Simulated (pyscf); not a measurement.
`[SiH3][SiH2][GeH2][SiH3]` + `[ClH]` -> `[SiH3][SiH2][Cl]` + `[SiH3][GeH3]` (four-centre exchange; singlet surface; Ge–Si, Cl–H broken, Cl–Si, Ge–H formed). PySCF, gas phase, ωB97X-D3(BJ)/def2-SVP geometries. Rate constants from transition-state theory, ωB97M-D3(BJ)/def2-TZVP energies (ideal gas, 1 atm, RRHO with modes under 100 cm⁻¹ raised to 100, one conformer, R ln 2 for chiral ones without a mode under 150 cm⁻¹; no tunnelling), k in cm³ molecule⁻¹ s⁻¹.

```json
[
 {"T (K)": "298", "1000/T": "3.354", "log10 k": "-40.62"},
 {"T (K)": "600", "1000/T": "1.667", "log10 k": "-27.20"},
 {"T (K)": "900", "1000/T": "1.111", "log10 k": "-22.63"},
 {"T (K)": "1200", "1000/T": "0.833", "log10 k": "?"}
]
```

**Question.** Fit an Arrhenius line to the three values, give the activation energy, and predict k at 1200 K.

**Answer.** Least squares gives log10 k = -13.79 − 8.01 × 1000/T, so Ea = 8.01 × ln 10 × 1.987 = 36.7 kcal/mol, against an electronic barrier of 35.1. At 1200 K the line gives -20.46; the computed value is -20.24 (ΔG‡ = 81.6 kcal/mol), a factor 1.7 over the line, since the plot is curved. At the saddle there is also a short H–Si contact that neither side keeps. One saddle was located; it need not be the lowest between these sides. Elements up to Kr have no core potential and no relativistic terms here.
